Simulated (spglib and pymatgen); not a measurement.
```cif
data_La8O48W12
_chemical_formula_sum 'La8 W12 O48'
_space_group_name_H-M_alt 'C2/c'
_space_group_IT_number 15
_space_group_name_Hall '-C 2yc'
_cell_length_a 7.92237
_cell_length_b 11.83757
_cell_length_c 11.70736
_cell_angle_alpha 90.000
_cell_angle_beta 109.514
_cell_angle_gamma 90.000
loop_
_space_group_symop_operation_xyz
  'x, y, z'
  '-x, -y, -z'
  '-x, y, -z+1/2'
  'x, -y, z+1/2'
  'x+1/2, y+1/2, z'
  '-x+1/2, -y+1/2, -z'
  '-x+1/2, y+1/2, -z+1/2'
  'x+1/2, -y+1/2, z+1/2'
loop_
_atom_site_label
_atom_site_type_symbol
_atom_site_symmetry_multiplicity
_atom_site_Wyckoff_symbol
_atom_site_fract_x
_atom_site_fract_y
_atom_site_fract_z
_atom_site_occupancy
La1 La 8 f 0.18140 0.12640 0.09630 1
W1 W 8 f 0.15300 0.64630 0.04530 1
W2 W 4 e 0.00000 0.11770 0.75000 1
O1 O 8 f 0.11710 0.21230 0.42780 1
O2 O 8 f 0.42960 0.19900 0.03780 1
O3 O 8 f 0.27900 0.07760 0.30970 1
O4 O 8 f 0.30860 0.29530 0.22010 1
O5 O 8 f 0.36400 0.03790 0.56040 1
O6 O 8 f 0.01280 0.04020 0.88650 1
```

### Question
With the formal charges La +3, W +6, O -2, give the electrostatic site potentials and the Ewald energy per formula unit.

### Answer
Ewald energy -934.86 eV per La2(WO4)3 (-90201 kJ/mol). Potentials: La (8f) -30.73 V, W (8f) -58.97 V, W (4e) -58.85 V, O (8f at 0.117, 0.212, 0.428) 29.11 V, O (8f at 0.430, 0.199, 0.038) 25.35 V, O (8f at 0.279, 0.078, 0.310) 24.78 V, O (8f at 0.309, 0.295, 0.220) 25.79 V, O (8f at 0.364, 0.038, 0.560) 24.91 V, O (8f at 0.013, 0.040, 0.886) 26.19 V (zero of potential: the cell average). This is the point-charge term alone, without repulsion, polarisation or covalency.

The structure is the DFT-relaxed one (GGA, GGA+U or r2SCAN) of Materials Project entry mp-16808. (spglib and pymatgen; tolerance 0.01 Å.)
